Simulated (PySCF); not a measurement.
dichlorodifluoromethane (CCl2F2), SMILES FC(F)(Cl)Cl. Geometry optimised at B3LYP-D3(BJ)/def2-SVP.

Q: Give the equilibrium geometry at B3LYP-D3(BJ)/def2-SVP (PySCF confirms it by a frequency run) as bond lengths and angles, and its point group. (The exact figures need the calculation; the answer reports its results.)

A: point group C2v.
Atoms: F1 C2 F3 Cl4 Cl5. Bonds (Å): F1–C2 1.329, C2–F3 1.329, C2–Cl4 1.779, C2–Cl5 1.779. Bond angles (°): F1–C2–F3 108.2, F1–C2–Cl4 109.3, F1–C2–Cl5 109.3, F3–C2–Cl4 109.3, F3–C2–Cl5 109.3, Cl4–C2–Cl5 111.4.
